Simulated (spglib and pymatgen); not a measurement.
Space group P4/mmm (No. 123); a = b = 3.8689 Å, c = 7.5816 Å, α = β = γ = 90.00°

```csv
atom,site,symmetry,x,y,z
Ba,1c,4/mmm,0.5000,0.5000,0.0000
Gd,1d,4/mmm,0.5000,0.5000,0.5000
Co,2g,4mm,0.0000,0.0000,0.2605
O,1a,4/mmm,0.0000,0.0000,0.0000
O,4i,2mm.,0.0000,0.5000,0.3076
```

The cell is strained by +3 % along [111]; perpendicular directions and fractional coordinates are kept.

**Question.** What space group results, and how do the sites split?

**Answer.** Monoclinic, point group 2/m (order 4, from 16), Pearson symbol mS18. Geometry alone; nothing is said of energy. Sites in one of the equivalent settings:

Space group C2/m (No. 12); a = 5.5282 Å, b = 5.4715 Å, c = 7.7319 Å, α = γ = 90.00°, β = 91.61°

| atom | site | symmetry | x | y | z |
|---|---|---|---|---|---|
| Ba | 2b | 2/m | 0.0000 | 0.5000 | 0.0000 |
| Gd | 2d | 2/m | 0.0000 | 0.5000 | 0.5000 |
| Co | 4i | m | 0.0000 | 0.0000 | 0.2605 |
| O | 2a | 2/m | 0.0000 | 0.0000 | 0.0000 |
| O | 8j | 1 | 0.2500 | 0.2500 | 0.3076 |

Coordinates from mp-1080062 of the Materials Project (computed, not measured). Worked out with spglib and pymatgen to 0.01 Å.
